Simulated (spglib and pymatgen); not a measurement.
# Cs$_{2}$LiYF$_{6}$: one structure

A powder of Cs$_{2}$LiYF$_{6}$ is cubic.

Simulated powder pattern, Co Kα, λ = 1.79026 Å (kinematic, ideal powder, no thermal factors, no anomalous dispersion; the 18 strongest lines at most, above 1 %, up to 2θ = 90°):

```tsv
2θ (°)	I/Imax (%)
19.93	18
23.05	18
32.82	100
38.69	9.3
40.49	31
47.10	42
51.62	3.8
53.06	8.4
58.59	40
62.53	3.3
68.81	26
72.45	3.3
73.64	4.4
78.35	18
81.84	1.1
82.99	10
87.58	9.1
```

Question: Index the lines and give the lattice centring and cell parameters.

Answer: With 1/d² = (h² + k² + l²)/a², the values of sin²θ stand in the ratios 3 : 4 : 8 : 11 : 12 : 16 : 19 : 20 : 24 : 27 : 32 : 35 : 36 : 40 : 43 : 44 : 48. Centring F, a = 8.962 Å, b = 8.962 Å, c = 8.962 Å, α = 90.00°, β = 90.00°, γ = 90.00°. Lines: 19.93° (111), 23.05° (200), 32.82° (220), 38.69° (311), 40.49° (222), 47.10° (400), 51.62° (331), 53.06° (420), 58.59° (422), 62.53° (511)+(333), 68.81° (440), 72.45° (531), 73.64° (442)+(600), 78.35° (620), 81.84° (533), 82.99° (622), 87.58° (444). The structure behind the pattern has space group Fm-3m (No. 225); the lines alone need not fix it.

Structure: Materials Project mp-1110969, relaxed with DFT. Analysis: spglib and pymatgen, 0.01 Å.
